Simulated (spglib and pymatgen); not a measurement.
This cell was written in a non-standard basis with a shifted origin.

```xyz
10
Lattice="6.1960 -3.5773 0.0000 6.1960 -3.5773 14.2255 2.0653 -3.5773 14.2255" Properties=species:S:1:pos:R:3 pbc="T T T"
As     5.0135    -3.6400    10.7491
As     7.0788    -4.8325     7.1982
As     7.0788    -4.8325    14.3110
As     9.1442    -6.0249    17.8618
Ni     7.0788    -4.8325    10.9616
Ni     7.0788    -4.8325    18.0744
Tb    11.2095    -7.2173    16.0067
Tb     9.1442    -6.0249    12.6734
Tb     5.0135    -3.6400     5.5606
Tb     2.9482    -2.4476     8.8939
```

Q: What is the symmetry of this crystal? Give space group, standard cell and sites.

A: Hexagonal, point group 6mm, Pearson symbol hP10; the primitive cell holds 10 atoms. Sites, in one of the equivalent choices of origin:

Space group P6₃mc (No. 186); a = b = 4.1307 Å, c = 14.2255 Å, α = β = 90.00°, γ = 120.00°

```
atom  site  symmetry       x       y       z
----  ----  --------  ------  ------  ------
Tb      2b       3m.  0.3333  0.6667  0.1181
Tb      2b       3m.  0.6667  0.3333  0.3524
Ni      2a       3m.  0.0000  0.0000  0.4978
As      2b       3m.  0.3333  0.6667  0.4828
As      2a       3m.  0.0000  0.0000  0.2332
```

Coordinates from mp-1206762 of the Materials Project (computed, not measured). By spglib and pymatgen, symprec 0.01 Å.
